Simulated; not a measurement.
The compound is TaO2 (1T sheet).

The cell holds 3 atoms: 1 Ta and 2 O. Cell: a = 3.040 Å, b = 3.040 Å, c = 28.793 Å, α = 90.0°, β = 90.0°, γ = 120.0°. Vacuum lies along c.

```xyz
3
Lattice="2.1495 -2.1495 0.0000 -2.1495 0.0000 -2.1495 16.6236 16.6236 -16.6236" Properties=species:S:1:pos:R:3
Ta    5.3395    5.3395   -5.3395
O     5.2717    5.2717   -7.4212
O     5.4072    3.2577   -5.4072
```

The structure was relaxed with PBE. The structure was generated from a model, not taken from a measurement. The runs that relaxed it are not among those shown. The program's search for lower electronic states was switched off, so nothing shows that the state found is the lowest. Spin-orbit coupling is left out unless a run names it. PAW set soft_2, made with PBE.

A constrained-RPA run (non-magnetic PBE; Ta t2g + anion p, bands v7 to c2, 6×6×1 mesh, medium accuracy) builds 9 functions on bands 11 eV wide, with 13.0 electrons in the window. The bare on-site interaction is 13.0 eV and the bare J 0.57 eV.

**Question.** What U and J survive the screening?

On the Ta t2g shell, U = 6.66 eV (51 % of the bare value), U′ = 5.80 eV, J = 0.44 eV.

The parent state is non-magnetic and the interaction static (zero frequency); U depends on the window and the orbitals, so it belongs to this model alone. Spin-orbit coupling, which is strong for atoms this heavy, is left out. A window that holds the anion p bands defines a model with explicit ligands; its U belongs to that model and is not the U of DFT+U.

Measured cost: 85 s on 8 threads of Arm Neoverse V2, shared host (SCF and constrained RPA, PBE, TaO2, 3 atoms, k-mesh 9×9×1, cutoff 420 eV, screening k-mesh 6×6×1).

[Paths, hosts, dates, memory and timing lines, banners, echoed tables and standing remarks are left out of the program output.]

[Logs are printed without paths, hosts, clocks, repeated set-up lines and the standing remarks that a program may print on its own settings, such as how far it seeks lower states.]

[Runs of the session that timed out or met a known fault of the program may be left out.]

[Hosts, paths, dates, database ids (printed as entryN), source tags and the programs' standing remarks are cut or masked in the printed files.]
